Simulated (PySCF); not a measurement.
Computed with PBE-D3(BJ)/def2-TZVP (PySCF). Gas-phase values, no solvent. One relaxed conformer stands for a flexible species; it need not be the lowest. 

Reference species (SMILES): `[CH3]` (neutral, multiplicity 2).

```yaml
highest_occupied_spin_orbital: -5.38 eV
```

Changed species: `O=[C]C=O` (radical fragment; the reference has radical fragment).

Question: Give the shifts of the highest occupied spin orbital.

Answer: the highest occupied spin orbital goes up by 0.14 eV, to -5.24 eV.
